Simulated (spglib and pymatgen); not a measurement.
**Ce₂CuSi₃ in P-6m2**

Space group P-6m2 (No. 187); a = b = 4.0843 Å, c = 8.0625 Å, α = β = 90.00°, γ = 120.00°

```tsv
atom	site	symmetry	x	y	z
Ce	2h	3m.	0.3333	0.6667	0.2480
Si	1e	-6m2	0.6667	0.3333	0.0000
Si	1b	-6m2	0.0000	0.0000	0.5000
Si	1a	-6m2	0.0000	0.0000	0.0000
Cu	1f	-6m2	0.6667	0.3333	0.5000
```

Question: Decompose the zone-centre vibrations into irreducible representations and say which are IR or Raman active.

Answer: Point group -6m2, 6 atoms in the primitive cell, 18 modes. Γ = A1' + 5E' + 5A2'' + E''. Acoustic: E' + A2''. IR active: 4E' + 4A2''. Raman active: A1' + 4E' + E''. Silent: none. (Labels as in phonopy's character tables, standard setting.)

Structure: Materials Project mp-1226885, relaxed with DFT. Analysis: spglib and pymatgen, 0.01 Å.
